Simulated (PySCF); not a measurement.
Gas-phase reaction: Ge₂H₆ + 4 GeCl₃ + 3 F₂ = 3 GeH₂F₂ + 3 GeCl₄

Computed with PySCF and rigid-rotor harmonic-oscillator thermochemistry at 1 bar. † marks an energy on the PBE0/def2-TZVP geometry and frequencies; other levels use their own. MP2 and CCSD(T) freeze the core. 6-31G* has spherical d functions here. Open shells (unrestricted): GeCl₃ (multiplicity 2); the rest are closed-shell singlets. B3LYP is the form with VWN-RPA correlation. Ge: all electrons, no relativistic terms. GeCl₃, GeH₂F₂: computed as isolated molecules; such fragments, hydroxides, amides, oligomers or adducts are transient or little studied in the gas. MP2 isn't extrapolated to the basis-set limit. CCSD(T) isn't extrapolated to the basis-set limit.

```
level               ΔH°(298 K), kJ
------------------  --------------
B3LYP/6-31G*                 -2144
B3LYP/def2-TZVP†             -2249
CCSD(T)/def2-SVP†            -2349
HF/def2-TZVP†                -2448
M06-2X/def2-TZVP†            -2465
MP2/def2-SVP†                  ___
PBE0/def2-SVP†                 ___
r2SCAN/def2-TZVP†            -2293
ωB97M-V/def2-TZVP†             ___
ωB97X-V/def2-TZVP†             ___
```

Q: Complete the blanks.

A: 
- MP2/def2-SVP†, ΔH°(298 K), kJ: -2482
- PBE0/def2-SVP†, ΔH°(298 K), kJ: -2261
- ωB97M-V/def2-TZVP†, ΔH°(298 K), kJ: -2352
- ωB97X-V/def2-TZVP†, ΔH°(298 K), kJ: -2386
